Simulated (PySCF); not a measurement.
Gas-phase reaction: 3 WOCl4 + 2 O3 → 3 WO3 + 6 Cl2

Energies from PySCF, thermal terms from the rigid-rotor harmonic-oscillator model, ideal gas at 1 bar. † marks an energy on the PBE0/def2-TZVP geometry and frequencies; other levels use their own. MP2 and CCSD(T) freeze the core. All species are closed-shell singlets. B3LYP is the form with VWN-RPA correlation. W: scalar-relativistic def2 core potential, no spin-orbit coupling. MP2 isn't extrapolated to the basis-set limit; its ΔH°(298 K) is 669.7 kJ in def2-SVP and 633.5 kJ in def2-TZVPP. CCSD(T) isn't extrapolated to the basis-set limit. The harmonic model lacks anharmonicity and excited electronic states, which grow with temperature; levels with a mode under 35 cm⁻¹ are left out. Strong static correlation: O3. Soft modes under 120 cm⁻¹ make the harmonic entropy rough for WOCl4. Warning, large T1 diagnostic: O3, WO3, WOCl4 (CCSD(T)/def2-SVP†).

```tsv
level	ΔE electronic, kJ	ΔH°(298 K), kJ	ΔS°(298 K), J/K	ΔG°(800 K), kJ
B3LYP/def2-TZVP†	512	495	560	57
CCSD(T)/def2-SVP†	660	643	560	205
MP2/def2-SVP†	687	670	560	232
MP2/def2-TZVPP†	651	634	560	196
PBE0/def2-SVP†	769	751	560	314
PBE0/def2-TZVP	628	610	560	173
LDA/def2-TZVP†	830	813	560	375
ωB97M-V/def2-TZVP†	607	590	560	153
```
ΔH° is lowest at B3LYP/def2-TZVP† and highest at LDA/def2-TZVP†. No reference value is set beside these.
